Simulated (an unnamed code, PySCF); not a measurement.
This triplet is an excited state, 1.97 eV above the relaxed singlet at the level frozen-core CCSD(T)/cc-pVTZ // B3LYP-D3(BJ)/def2-TZVP (unnamed code).

B3LYP has the VWN-RPA correlation part, as in Gaussian. 

Cartesian coordinates (Å):
SMILES: [CH3][Ge][OH]
```xyz
7

C     -1.1075     0.0804    -0.3336
Ge     0.5919    -0.9931     0.0141
O      2.0747    -0.1039    -0.5401
H     -1.9536    -0.5698    -0.1287
H     -1.1010     0.9445     0.3265
H     -1.0746     0.3685    -1.3821
H      2.5701     0.2733     0.1958
```
Charge 0, spin multiplicity 3.

**Question.** What is the computed total energy, dipole moment and highest occupied spin orbital (PySCF with B3LYP-D3(BJ)/def2-TZVP)?

**Answer.** 
- total energy = -2192.7851 Ha
- dipole moment = 1.80 D
- highest occupied spin orbital = -4.23 eV
